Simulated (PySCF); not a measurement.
Gas-phase reaction: TiCl₄.NH₃ + N ⇌ TiCl₃NH₂ + Cl + NH

Energies from PySCF, thermal terms from the rigid-rotor harmonic-oscillator model, ideal gas at 1 bar. † marks an energy on the PBE0/def2-TZVP geometry and frequencies. MP2 freezes the core. Open shells (unrestricted): N (multiplicity 4), Cl (multiplicity 2, electronic degeneracy 6), NH (multiplicity 3); the rest are closed-shell singlets. Spin-orbit splitting is ignored; it lowers the true energy and changes the entropy of Cl. B3LYP is the form with VWN-RPA correlation. Adducts (TiCl₄.NH₃) have no counterpoise correction, and HF, PBE, BLYP, B3LYP and PBE0 lack dispersion. TiCl₄.NH₃, TiCl₃NH₂: computed as isolated molecules; such fragments, hydroxides, amides, oligomers or adducts are transient or little studied in the gas. MP2 isn't extrapolated to the basis-set limit; its ΔH°(298 K) is 255.6 kJ in def2-SVP and 250.5 kJ in def2-TZVPP. The harmonic model lacks anharmonicity and excited electronic states, which grow with temperature; levels with a mode under 35 cm⁻¹ are left out. Soft modes under 120 cm⁻¹ make the harmonic entropy rough for TiCl₄.NH₃, TiCl₃NH₂.

| level | ΔE electronic, kJ | ΔH°(298 K), kJ | ΔS°(298 K), J/K | ΔG°(1800 K), kJ |
|---|---|---|---|---|
| B3LYP/def2-TZVP† | 196 | 177 | 175 | -136 |
| BLYP/def2-TZVP† | 180 | 162 | 175 | -151 |
| HF/def2-TZVP† | 226 | 208 | 175 | -105 |
| MP2/def2-SVP† | 274 | 256 | 175 | -57 |
| PBE0/def2-QZVP† | 219 | 201 | 175 | -112 |
ΔH° is lowest at BLYP/def2-TZVP† and highest at MP2/def2-SVP†. No reference value is set beside these.
